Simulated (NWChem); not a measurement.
C3H5FO; SMILES O1CC(F)C1

```xyz
10

F      0.2724     1.7113     0.0000
C     -0.4442     0.5519     0.0000
C     -0.0112    -0.4943     1.0252
O      0.2103    -1.4593     0.0000
C     -0.0112    -0.4943    -1.0252
H     -1.5165     0.8044     0.0000
H     -0.7626    -0.8229     1.7629
H      0.9151    -0.1998     1.5518
H      0.9151    -0.1998    -1.5518
H     -0.7626    -0.8229    -1.7629
```
Atoms are numbered in this order, from 1.

Results from NWChem. Pople sets run with spherical d functions. All runs use the structure optimised with PBE0/def2-SVP. Level: PBE0/6-31G* with SMD (1 M gas to 1 M solution), gas-phase geometry.

| solvent | dielectric constant | solvation free energy (kcal/mol) | cavity-dispersion-structure term (kcal/mol) | dipole in solution (D) |
|---|---|---|---|---|
| water | 78.4 | … | … | … |
| chloroform | 4.71 | -4.1 | -0.6 | 1.49 |
| dichloromethane | 8.93 | -4.4 | -0.6 | 1.52 |
| acetone | 20.5 | -4.6 | -0.7 | 1.54 |
| chlorobenzene | 5.70 | -4.2 | -0.9 | 1.48 |
| ethanol | 24.9 | -4.9 | 0.7 | 1.63 |
| tetrahydrofuran | 7.43 | -4.1 | -0.7 | 1.50 |

### Question
What belongs in the gaps?

### Answer

- water, solvation free energy (kcal/mol): -3.2
- water, cavity-dispersion-structure term (kcal/mol): 2.9
- water, dipole in solution (D): 1.67
